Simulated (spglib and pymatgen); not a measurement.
Tb₂CI: hexagonal, a = 3.7798 Å, b = 3.7798 Å, c = 14.7479 Å, α = 90.00°, β = 90.00°, γ = 120.00°.

### Question
Give the spacings of the planes (0 3 -2) and (-1 0 3) and the angle between them.

### Answer
d(0 3 -2) = 1.079 Å, d(-1 0 3) = 2.725 Å, angle between normals 119.5°; both lie in the zone [923].

### Question
Give the spacings of the planes (233) and (2 3 -2) and the angle between them.

### Answer
d(233) = 0.742 Å, d(2 3 -2) = 0.747 Å, angle between normals 14.5°; both lie in the zone [-3 2 0].

### Question
Compute d for (213) and (2 -2 1) and their interplanar angle.

### Answer
d(213) = 1.200 Å, d(2 -2 1) = 1.627 Å, angle between normals 77.9°; both lie in the zone [7 4 -6].

Coordinates from mp-1207197 of the Materials Project (computed, not measured). (spglib and pymatgen; tolerance 0.01 Å.)
